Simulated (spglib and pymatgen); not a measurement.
Film: Gd2MgSi2, P4/mbm (No. 127), a = b = 7.2371 Å, c = 4.2549 Å, α = β = γ = 90.00°.

Substrate: ZnO, P6₃mc (No. 186), a = b = 3.2373 Å, c = 5.2221 Å, α = β = 90.00°, γ = 120.00°; face (110).

Q: How well do low-index faces of Gd2MgSi2 match ZnO (110)? Give a small common cell within about 3 % in length and 1 % in angle.

A: One answer among several that fit: lattice matching after Zur and McGill, cells up to 250 Å², about 3 % in length and 1 % in angle, strain as put on the film; geometry alone, chemistry at the interface ignored.

| film face | film meshes | substrate meshes | area (Å²) | side 1 (Å) | side 2 (Å) | angle (°) | strain 1 (%) | strain 2 (%) |
|---|---|---|---|---|---|---|---|---|
| (001) | none | – | – | – | – | – | – | – |
| (100) | none | – | – | – | – | – | – | – |
| (110) | 4 | 6 | 175.7 | 10.44 | 16.82 | 90.0 | +2.0 | -1.2 |
| (101) | none | – | – | – | – | – | – | – |

ZnO: Structure: Materials Project mp-2133, relaxed with DFT.

Structure: Materials Project mp-1205813, relaxed with DFT. Worked out with spglib and pymatgen to 0.01 Å.
